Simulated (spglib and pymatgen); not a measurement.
Film: Li3Ag, Fm-3m (No. 225), a = b = c = 6.4039 Å, α = β = γ = 90.00°.

Substrate: Ge, Fd-3m, origin choice 1 (No. 227), a = b = c = 5.6749 Å, α = β = γ = 90.00°; face (111).

Q: Find a small coincidence cell for low-index faces of Li3Ag on Ge (111), and its misfit.

A: This is not unique; one that fits is lattice matching after Zur and McGill, cells up to 250 Å², about 3 % in length and 1 % in angle, strain as put on the film; geometry alone, chemistry at the interface ignored.

```csv
film face,film meshes,substrate meshes,area (Å²),side 1 (Å),side 2 (Å),angle (°),strain 1 (%),strain 2 (%)
(001),none,–,–,–,–,–,–,–
(110),none,–,–,–,–,–,–,–
(111),3,4,55.8,8.03,8.03,60.0,+2.3,+2.3
(211),none,–,–,–,–,–,–,–
```

Ge: Structure: Materials Project mp-32, relaxed with DFT.

The structure is the DFT-relaxed one (GGA, GGA+U or r2SCAN) of Materials Project entry mp-865875. Worked out with spglib and pymatgen to 0.01 Å.
